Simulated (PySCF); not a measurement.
Gas-phase reaction: 4 trisilylamine → 2 NH₃ + 3 i-Si₄H₁₀ + N₂

Energies from PySCF, thermal terms from the rigid-rotor harmonic-oscillator model, ideal gas at 1 bar. † marks an energy on the PBE0/def2-TZVP geometry and frequencies; other levels use their own. MP2 freezes the core. 6-31G* has spherical d functions here. All species are closed-shell singlets. MP2 isn't extrapolated to the basis-set limit; its ΔH°(298 K) is 621.8 kJ in def2-SVP and 724.4 kJ in def2-TZVPP. The harmonic model lacks anharmonicity and excited electronic states, which grow with temperature; levels with a mode under 35 cm⁻¹ are left out. Internal rotation in trisilylamine, i-Si₄H₁₀ is treated as a harmonic vibration of one conformer, which makes the entropy rough.

```tsv
level	ΔE electronic, kJ	ΔH°(298 K), kJ	ΔS°(298 K), J/K	ΔG°(1800 K), kJ
HF/6-31G*	633	640	363	-27
M06-2X/def2-TZVP†	761	772	337	158
MP2/def2-TZVPP†	713	724	337	110
PBE/def2-TZVP†	470	481	337	-133
r2SCAN/def2-TZVP†	616	627	337	13
LDA/def2-TZVP†	625	636	337	22
```
ΔH° is lowest at PBE/def2-TZVP† and highest at M06-2X/def2-TZVP†. No reference value is set beside these.
